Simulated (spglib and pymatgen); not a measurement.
Simulated powder pattern, Co Kα, λ = 1.79026 Å (kinematic, ideal powder, no thermal factors, no anomalous dispersion; the 14 strongest lines at most, above 1 %, up to 2θ = 90°):

```json
[
 {"2θ (°)": "19.54", "I/Imax (%)": "17"},
 {"2θ (°)": "24.24", "I/Imax (%)": "38"},
 {"2θ (°)": "27.78", "I/Imax (%)": "34"},
 {"2θ (°)": "31.13", "I/Imax (%)": "44"},
 {"2θ (°)": "37.19", "I/Imax (%)": "43"},
 {"2θ (°)": "39.84", "I/Imax (%)": "100"},
 {"2θ (°)": "44.61", "I/Imax (%)": "14"},
 {"2θ (°)": "49.66", "I/Imax (%)": "15"},
 {"2θ (°)": "59.32", "I/Imax (%)": "20"},
 {"2θ (°)": "59.78", "I/Imax (%)": "15"},
 {"2θ (°)": "65.03", "I/Imax (%)": "27"},
 {"2θ (°)": "66.84", "I/Imax (%)": "13"},
 {"2θ (°)": "80.93", "I/Imax (%)": "17"},
 {"2θ (°)": "86.42", "I/Imax (%)": "12"}
]
```

Problem. Pick the candidate that matches the pattern.
A. NdSiPt3, P4mm (No. 99), a = b = 4.0976 Å, c = 5.4522 Å, α = β = γ = 90.00°
B. Li(NdSi)2, P4/mbm (No. 127), a = b = 7.4585 Å, c = 4.2633 Å, α = β = γ = 90.00°
C. Li2SiS3, Cmc2₁ (No. 36), a = 11.6300 Å, b = 6.7442 Å, c = 5.9639 Å, α = β = γ = 90.00°
D. NdSi3Rh, I4mm (No. 107), a = b = 4.2279 Å, c = 9.8094 Å, α = β = γ = 90.00°

Solution. B, Li(NdSi)2, P4/mbm (No. 127), a = b = 7.4585 Å, c = 4.2633 Å, α = β = γ = 90.00°

Other candidates: NdSi3Rh, DFT-relaxed, Materials Project mp-1070321; Li2SiS3, DFT-relaxed, Materials Project mp-1210789; NdSiPt3, DFT-relaxed, Materials Project mp-1206778.

Structure: Materials Project mp-1091362, relaxed with DFT. (spglib and pymatgen; tolerance 0.01 Å.)
